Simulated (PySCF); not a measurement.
Gas-phase reaction: 3 GeH₃ + 3 H + c-Si₃H₆ = 3 H₃SiGeH₃

Energies from PySCF (xtb for GFN2), thermal terms from the rigid-rotor harmonic-oscillator model, ideal gas at 1 bar. † marks an energy on the PBE0/def2-TZVP geometry and frequencies; other levels use their own. MP2 and CCSD(T) freeze the core. 6-31G* has spherical d functions here. Open shells (unrestricted): GeH₃ (multiplicity 2), H (multiplicity 2); the rest are closed-shell singlets. GFN2 has no spin-polarisation term. B3LYP is the form with VWN-RPA correlation. Ge: all electrons, no relativistic terms. GeH₃, c-Si₃H₆: computed as isolated molecules; such fragments, hydroxides, amides, oligomers or adducts are transient or little studied in the gas. MP2 isn't extrapolated to the basis-set limit; its ΔH°(298 K) is -1162.9 kJ in def2-SVP and -1217.0 kJ in def2-TZVPP. CCSD(T) isn't extrapolated to the basis-set limit; its ΔH°(298 K) is -1192.4 kJ in def2-SVP and -1243.9 kJ in def2-TZVPP. The harmonic model lacks anharmonicity and excited electronic states, which grow with temperature; levels with a mode under 35 cm⁻¹ are left out. Internal rotation in H₃SiGeH₃ is treated as a harmonic vibration of one conformer, which makes the entropy rough.

```json
[
 {"level": "B3LYP/6-31G*", "ΔE electronic, kJ": "-1294", "ΔH°(298 K), kJ": "-1227", "ΔS°(298 K), J/K": "-459", "ΔG°(600 K), kJ": "-947"},
 {"level": "BLYP/def2-TZVP†", "ΔE electronic, kJ": "-1265", "ΔH°(298 K), kJ": "-1199", "ΔS°(298 K), J/K": "-463", "ΔG°(600 K), kJ": "-918"},
 {"level": "CCSD(T)/def2-SVP†", "ΔE electronic, kJ": "-1258", "ΔH°(298 K), kJ": "-1192", "ΔS°(298 K), J/K": "-463", "ΔG°(600 K), kJ": "-911"},
 {"level": "GFN2-xTB", "ΔE electronic, kJ": "-1654", "ΔH°(298 K), kJ": "-1575", "ΔS°(298 K), J/K": "-440", "ΔG°(600 K), kJ": "-1307"},
 {"level": "HF/6-31G*", "ΔE electronic, kJ": "-1070", "ΔH°(298 K), kJ": "-1000", "ΔS°(298 K), J/K": "-460", "ΔG°(600 K), kJ": "-719"},
 {"level": "HF/def2-TZVP†", "ΔE electronic, kJ": "-1064", "ΔH°(298 K), kJ": "-998", "ΔS°(298 K), J/K": "-463", "ΔG°(600 K), kJ": "-716"},
 {"level": "MP2/def2-TZVPP†", "ΔE electronic, kJ": "-1283", "ΔH°(298 K), kJ": "-1217", "ΔS°(298 K), J/K": "-463", "ΔG°(600 K), kJ": "-935"},
 {"level": "PBE/def2-TZVP†", "ΔE electronic, kJ": "-1243", "ΔH°(298 K), kJ": "-1177", "ΔS°(298 K), J/K": "-463", "ΔG°(600 K), kJ": "-896"},
 {"level": "PBE0/def2-SVP†", "ΔE electronic, kJ": "-1256", "ΔH°(298 K), kJ": "-1190", "ΔS°(298 K), J/K": "-463", "ΔG°(600 K), kJ": "-908"},
 {"level": "ωB97M-V/def2-TZVP†", "ΔE electronic, kJ": "-1305", "ΔH°(298 K), kJ": "-1239", "ΔS°(298 K), J/K": "-463", "ΔG°(600 K), kJ": "-958"},
 {"level": "ωB97X-V/def2-TZVP†", "ΔE electronic, kJ": "-1322", "ΔH°(298 K), kJ": "-1257", "ΔS°(298 K), J/K": "-463", "ΔG°(600 K), kJ": "-975"}
]
```
ΔH° is lowest at GFN2-xTB and highest at HF/def2-TZVP†. No reference value is set beside these.
